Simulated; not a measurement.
DFT, PBE, plane waves, the program's default PAW files: Ba2ScNbO6 (from the phase in space group 225, mp-1206644) (O6ScNbBa2), 10 atoms, spin-polarised from a ferromagnetic start (1 μB on Nb), ending non-magnetic. Basis and mesh were picked for this test and aren't claimed converged.

```yaml
cell: 5.86, 5.86, 5.86 Å; 60, 60, 60°
task: single point
k mesh: 4×4×4
hamiltonian.xc: pbe
kind_of_files: paw
scf.occupations.method: fermi_dirac
scf.occupations.width: 0.05 eV
output.forces: true
magnetization.spin_polarized: true
binding of workers (--pin): off
k-point pools (--kpoint-pools): 1
memory maximum (--max-ram): 8GiB
accuracy: medium (default)
basis.precision: auto (default)
basis.xc_grid: 2 (default)
scf.eigensolver.kind: auto (default)
scf.mixing.algorithm: auto (default)
scf.mixing.preconditioner: auto (default)
scf.convergence.dr2_threshold: 1e-07 (default)
scf.lower_state_search: light (default)
k-points after symmetry (for each spin): 8
bands_at_the_start: 51
electrons: 80
plane waves at Γ: 2733
cutoff (eV): 420
FFT grid: 40×40×40
symmetry_operations: 48
```

One run each. The counts of a restarted run leave out the earlier run.

All on 4 threads. Base settings, kept where nothing else is said: earlier_run = none (default) (scf.initial_density.chi_scale, scf.initial_density.normalization, checkpoint.read, checkpoint.density_extrapolation, kpoints.initial_grid not set). The settings tried:
- checkpoint.read = first.ck, earlier_run = first_atom_moved_ang=0 orbitals_saved=true scf.convergence.dr2_threshold=0.001
- checkpoint.read = first.ck, earlier_run = first_atom_moved_ang=0.3 orbitals_saved=false
- checkpoint.read = first.ck, earlier_run = first_atom_moved_ang=0.1 orbitals_saved=false, checkpoint.density_extrapolation = follow_atoms
- checkpoint.read = first.ck, earlier_run = first_atom_moved_ang=0.1 orbitals_saved=false
- checkpoint.read = first.ck, earlier_run = first_atom_moved_ang=0 orbitals_saved=false hamiltonian.xc=lda
- checkpoint.read = first.ck, earlier_run = first_atom_moved_ang=0 orbitals_saved=false kpoints.mp_grid.grid=2×2×2
- checkpoint.read = first.ck, earlier_run = first_atom_moved_ang=0.1 orbitals_saved=false, checkpoint.density_extrapolation = none
- kpoints.initial_grid = auto
- the base settings
- checkpoint.read = first.ck, earlier_run = first_atom_moved_ang=0 orbitals_saved=false scf.convergence.dr2_threshold=0.001
- checkpoint.read = first.ck, earlier_run = first_atom_moved_ang=0.03 orbitals_saved=true, checkpoint.density_extrapolation = none
- checkpoint.read = first.ck, earlier_run = first_atom_moved_ang=0.03 orbitals_saved=false
- scf.initial_density.chi_scale = 0, scf.initial_density.normalization = cell
- scf.initial_density.chi_scale = 0.1

Which settings need the fewest SCF iterations (all cycles of the run, searches included), which the most, and do any fail to converge?

Fewest SCF iterations (all cycles of the run, searches included), with those close behind: checkpoint.read = first.ck, earlier_run = first_atom_moved_ang=0 orbitals_saved=true scf.convergence.dr2_threshold=0.001 (2); checkpoint.read = first.ck, earlier_run = first_atom_moved_ang=0 orbitals_saved=false scf.convergence.dr2_threshold=0.001 (3); checkpoint.read = first.ck, earlier_run = first_atom_moved_ang=0.03 orbitals_saved=false (5). Most among those that reach the base run's result: kpoints.initial_grid = auto (20). All converged.

```tsv
setting	SCF iterations (all cycles of the run, searches included)	applications of H to a band	end
checkpoint.read = first.ck, earlier_run = first_atom_moved_ang=0 orbitals_saved=true scf.convergence.dr2_threshold=0.001	2	4707	converged
checkpoint.read = first.ck, earlier_run = first_atom_moved_ang=0 orbitals_saved=false scf.convergence.dr2_threshold=0.001	3	10810	converged
checkpoint.read = first.ck, earlier_run = first_atom_moved_ang=0.03 orbitals_saved=false	5	40853	converged
checkpoint.read = first.ck, earlier_run = first_atom_moved_ang=0.1 orbitals_saved=false	6	12868	converged
checkpoint.read = first.ck, earlier_run = first_atom_moved_ang=0 orbitals_saved=false kpoints.mp_grid.grid=2×2×2	6	13056	converged
checkpoint.read = first.ck, earlier_run = first_atom_moved_ang=0.3 orbitals_saved=false	7	14450	converged
checkpoint.read = first.ck, earlier_run = first_atom_moved_ang=0 orbitals_saved=false hamiltonian.xc=lda	7	14983	converged
checkpoint.read = first.ck, earlier_run = first_atom_moved_ang=0.03 orbitals_saved=true, checkpoint.density_extrapolation = none	8	14528	converged
checkpoint.read = first.ck, earlier_run = first_atom_moved_ang=0.1 orbitals_saved=false, checkpoint.density_extrapolation = none	9	15545	converged
the base settings	10	18935	converged
scf.initial_density.chi_scale = 0.1	10	18935	converged
scf.initial_density.chi_scale = 0, scf.initial_density.normalization = cell	10	18829	converged
checkpoint.read = first.ck, earlier_run = first_atom_moved_ang=0.1 orbitals_saved=false, checkpoint.density_extrapolation = follow_atoms	11	19542	converged
kpoints.initial_grid = auto	20	25731	converged
```

Keys are those of the program.
